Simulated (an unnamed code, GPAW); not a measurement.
A GPAW input for a self-consistent single point of YC₂ (P1, 3 atoms in the cell) (DFT PBEsol, plane waves, GPAW PAW datasets PBEsol (made by gpaw-setup)):

```python
from ase import Atoms
from ase.units import GPa
from gpaw import GPAW

atoms = Atoms(['Y', 'C', 'C'],
              cell=[[-1.836850, 1.836850, 3.093060],
                    [1.836850, -1.836850, 3.093060],
                    [1.836850, 1.836850, -3.093060]],
              scaled_positions=[[-0.010732, 0.008519, 0.004966],
                                [0.616800, 0.592783, -0.006702],
                                [0.393932, 0.398698, 0.001736]],
              pbc=True)

calc = GPAW(mode={'name': 'pw', 'ecut': 900},
            xc='PBEsol',
            kpts=(7, 7, 9),
            occupations={'name': 'fermi-dirac', 'width': 0.1},
            nbands=-7,
            convergence={'density': 1e-05, 'energy': 1e-05},
            symmetry={'symmorphic': False, 'tolerance': 0.0005},
            maxiter=150)

atoms.calc = calc

energy = atoms.get_potential_energy()
print('Energy (eV):', round(energy, 6))
forces = atoms.get_forces()
print('Forces (eV/Ang):')
print(forces.round(5))
stress = atoms.get_stress()
print('Stress (GPa, Voigt):', (stress / GPa).round(4))
```

Problem. Give the unnamed-code input for the same structure, mesh, smearing and functional.

Solution. One input that does it (others would too):

Input for the unnamed code:
```yaml
crystal:
  lattice:
    - [-1.83685000, 1.83685000, 3.09306000]
    - [1.83685000, -1.83685000, 3.09306000]
    - [1.83685000, 1.83685000, -3.09306000]
  atoms:
    - { symbol: Y, position: [-0.01073200, 0.00851900, 0.00496600] }
    - { symbol: C, position: [0.61680000, 0.59278300, -0.00670200] }
    - { symbol: C, position: [0.39393200, 0.39869800, 0.00173600] }
kpoints:
  mp_grid: { grid: [7, 7, 9] }
hamiltonian:
  xc: pbesol
  pseudopotentials: { paw: { folder: ./paw }, kind: paw }
scf:
  occupations: { method: fermi_dirac, width: 0.1 }
output:
  forces: true
  eigenvalues: true
  stress: true
```

Basis settings and potentials, where a program has them, do not carry over. This input uses DFT, PBEsol, plane waves, PAW files made with PBE.

The starting cell comes from a database of computed structures (which also holds hypothetical and non-ambient phases and stackings), without a prior relaxation at this level. Its atoms were displaced at random from the sites of space group no. 139.
